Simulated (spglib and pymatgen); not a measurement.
Space group Cmc2₁ (No. 36); a = 7.8047 Å, b = 13.7462 Å, c = 14.4806 Å, α = β = γ = 90.00°

```json
[
 {"atom": "Nb", "site": "8b", "symmetry": "1", "x": "0.2874", "y": "0.3762", "z": "0.1229"},
 {"atom": "I", "site": "8b", "symmetry": "1", "x": "0.2454", "y": "0.0133", "z": "0.4682"},
 {"atom": "I", "site": "4a", "symmetry": "m..", "x": "0.0000", "y": "0.2612", "z": "0.0487"},
 {"atom": "I", "site": "4a", "symmetry": "m..", "x": "0.0000", "y": "0.4907", "z": "0.1976"},
 {"atom": "I", "site": "4a", "symmetry": "m..", "x": "0.0000", "y": "0.7420", "z": "0.0376"},
 {"atom": "I", "site": "8b", "symmetry": "1", "x": "0.2561", "y": "0.2665", "z": "0.2782"},
 {"atom": "I", "site": "4a", "symmetry": "m..", "x": "0.0000", "y": "0.0099", "z": "0.2087"}
]
```

How many optical modes are there at Γ, of which symmetry, and which show in IR and Raman spectra?

Point group mm2, 20 atoms in the primitive cell, 60 modes. Γ = 17A1 + 13A2 + 13B1 + 17B2. Acoustic: A1 + B1 + B2. IR active: 16A1 + 12B1 + 16B2. Raman active: 16A1 + 13A2 + 12B1 + 16B2. Silent: none. (Labels as in phonopy's character tables, standard setting.)…

Coordinates from mp-570044 of the Materials Project (computed, not measured). Worked out with spglib and pymatgen to 0.01 Å.
